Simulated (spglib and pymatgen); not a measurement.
**PdSe2O5 in C2/c**

Space group C2/c (No. 15); a = 12.275 Å, b = 5.687 Å, c = 7.147 Å, α = γ = 90.00°, β = 106.89°

```csv
atom,site,symmetry,x,y,z
Pd,4a,-1,0.0000,0.0000,0.0000
Se,8f,1,0.1379,0.4048,0.3168
O,8f,1,0.1277,0.2269,0.1235
O,4e,2,0.0000,0.5438,0.2500
O,8f,1,0.1276,0.2281,0.5027
```

Task: Expand the sites to the full conventional cell.

Result: 32 atoms, in fractional coordinates:

| atom | x | y | z |
|---|---|---|---|
| Pd | 0.0000 | 0.0000 | 0.0000 |
| Pd | 0.0000 | 0.0000 | 0.5000 |
| Pd | 0.5000 | 0.5000 | 0.0000 |
| Pd | 0.5000 | 0.5000 | 0.5000 |
| Se | 0.1379 | 0.4048 | 0.3168 |
| Se | 0.1379 | 0.5952 | 0.8168 |
| Se | 0.3621 | 0.0952 | 0.6832 |
| Se | 0.3621 | 0.9048 | 0.1832 |
| Se | 0.6379 | 0.0952 | 0.8168 |
| Se | 0.6379 | 0.9048 | 0.3168 |
| Se | 0.8621 | 0.4048 | 0.1832 |
| Se | 0.8621 | 0.5952 | 0.6832 |
| O | 0.1277 | 0.2269 | 0.1235 |
| O | 0.1277 | 0.7731 | 0.6235 |
| O | 0.3723 | 0.2731 | 0.8765 |
| O | 0.3723 | 0.7269 | 0.3765 |
| O | 0.6277 | 0.2731 | 0.6235 |
| O | 0.6277 | 0.7269 | 0.1235 |
| O | 0.8723 | 0.2269 | 0.3765 |
| O | 0.8723 | 0.7731 | 0.8765 |
| O | 0.0000 | 0.4562 | 0.7500 |
| O | 0.0000 | 0.5438 | 0.2500 |
| O | 0.5000 | 0.0438 | 0.2500 |
| O | 0.5000 | 0.9562 | 0.7500 |
| O | 0.1276 | 0.2281 | 0.5027 |
| O | 0.1276 | 0.7719 | 0.0027 |
| O | 0.3724 | 0.2719 | 0.4973 |
| O | 0.3724 | 0.7281 | 0.9973 |
| O | 0.6276 | 0.2719 | 0.0027 |
| O | 0.6276 | 0.7281 | 0.5027 |
| O | 0.8724 | 0.2281 | 0.9973 |
| O | 0.8724 | 0.7719 | 0.4973 |

The structure is the DFT-relaxed one (GGA, GGA+U or r2SCAN) of Materials Project entry mp-4649. (spglib and pymatgen; tolerance 0.01 Å.)
